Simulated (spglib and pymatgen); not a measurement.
# K(CrS2)2 in Pmmn

```cif
data_Cr8K4S16
_chemical_formula_sum 'K4 Cr8 S16'
_space_group_name_H-M_alt 'Pmmn :1'
_space_group_IT_number 59
_space_group_name_Hall 'P 2 2ab -1ab'
_cell_length_a 6.86898
_cell_length_b 15.34102
_cell_length_c 5.94303
_cell_angle_alpha 90.000
_cell_angle_beta 90.000
_cell_angle_gamma 90.000
loop_
_space_group_symop_operation_xyz
  'x, y, z'
  '-x, -y, z'
  'x+1/2, -y+1/2, -z'
  '-x+1/2, y+1/2, -z'
  '-x+1/2, -y+1/2, -z'
  'x+1/2, y+1/2, -z'
  '-x, y, z'
  'x, -y, z'
loop_
_atom_site_label
_atom_site_type_symbol
_atom_site_symmetry_multiplicity
_atom_site_Wyckoff_symbol
_atom_site_fract_x
_atom_site_fract_y
_atom_site_fract_z
_atom_site_occupancy
K1 K 2 a 0.00000 0.00000 0.35430 1
K2 K 2 b 0.00000 0.50000 0.02635 1
Cr1 Cr 4 e 0.50000 0.25037 0.00063 1
Cr2 Cr 4 d 0.25000 0.25000 0.50000 1
S1 S 8 g 0.24990 0.16241 0.16576 1
S2 S 4 e 0.00000 0.16293 0.66985 1
S3 S 4 e 0.00000 0.33648 0.33587 1
```

**Question.** What layers does a cut along (100) meet, and what is the surface unit cell?

**Answer.** Surface mesh 5.943 Å × 15.341 Å, angle 90.0°, area 91.17 Å². The stacking repeats (up to a lateral shift) every 6.869 Å. Layers (atoms within 0.1 Å grouped), per mesh:

```json
[
 {"layer": "1", "height (Å)": "0.00", "atoms": "Cr2 K2 S4", "gap to next (Å)": "1.72"},
 {"layer": "2", "height (Å)": "1.72", "atoms": "S4 Cr2", "gap to next (Å)": "1.72"},
 {"layer": "3", "height (Å)": "3.43", "atoms": "Cr2 K2 S4", "gap to next (Å)": "1.72"},
 {"layer": "4", "height (Å)": "5.15", "atoms": "S4 Cr2", "gap to next (Å)": "1.72"}
]
```

Coordinates from mp-1238839 of the Materials Project (computed, not measured). (spglib and pymatgen; tolerance 0.01 Å.)
